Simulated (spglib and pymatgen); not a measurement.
```cif
data_F24K12Ti4
_chemical_formula_sum 'K12 Ti4 F24'
_space_group_name_H-M_alt 'Fm-3m'
_space_group_IT_number 225
_space_group_name_Hall '-F 4 2 3'
_cell_length_a 9.00354
_cell_length_b 9.00354
_cell_length_c 9.00354
_cell_angle_alpha 90.000
_cell_angle_beta 90.000
_cell_angle_gamma 90.000
loop_
_atom_site_label
_atom_site_type_symbol
_atom_site_symmetry_multiplicity
_atom_site_Wyckoff_symbol
_atom_site_fract_x
_atom_site_fract_y
_atom_site_fract_z
_atom_site_occupancy
K1 K 8 c 0.25000 0.25000 0.25000 1
K2 K 4 b 0.50000 0.50000 0.50000 1
Ti1 Ti 4 a 0.00000 0.00000 0.00000 1
F1 F 24 e 0.00000 0.00000 0.22075 1
```

Task: Describe the stacking of atomic layers parallel to (110) and the surface mesh of an ideal cut.

Result: Surface mesh 6.366 Å × 9.004 Å, angle 90.0°, area 57.32 Å². The stacking repeats (up to a lateral shift) every 3.183 Å. Layers (atoms within 0.1 Å grouped), per mesh:

| layer | height (Å) | atoms | gap to next (Å) |
|---|---|---|---|
| 1 | 0.00 | K3 F2 Ti | 1.41 |
| 2 | 1.41 | F2 | 0.37 |
| 3 | 1.78 | F2 | 1.41 |

The structure is the DFT-relaxed one (GGA, GGA+U or r2SCAN) of Materials Project entry mp-1111692. Worked out with spglib and pymatgen to 0.01 Å.
